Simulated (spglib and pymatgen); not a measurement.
**Be2Nb3: a form to analyse**

Be₂Nb₃: tetragonal, a = 6.5316 Å, b = 6.5316 Å, c = 3.3739 Å, α = 90.00°, β = 90.00°, γ = 90.00°.

**Question.** Compute d for (032) and (0 1 -1) and their interplanar angle.

**Answer.** d(032) = 1.333 Å, d(0 1 -1) = 2.998 Å, angle between normals 114.9°; both lie in the zone [-1 0 0].

**Question.** Give the spacings of the planes (1 1 -2) and (232) and the angle between them.

**Answer.** d(1 1 -2) = 1.585 Å, d(232) = 1.235 Å, angle between normals 117.3°; both lie in the zone [8 -6 1].

**Question.** Compute d for (131) and (3 -2 2) and their interplanar angle.

**Answer.** d(131) = 1.762 Å, d(3 -2 2) = 1.235 Å, angle between normals 76.8°; both lie in the zone [8 1 -11].

Coordinates from mp-11272 of the Materials Project (computed, not measured). Worked out with spglib and pymatgen to 0.01 Å.
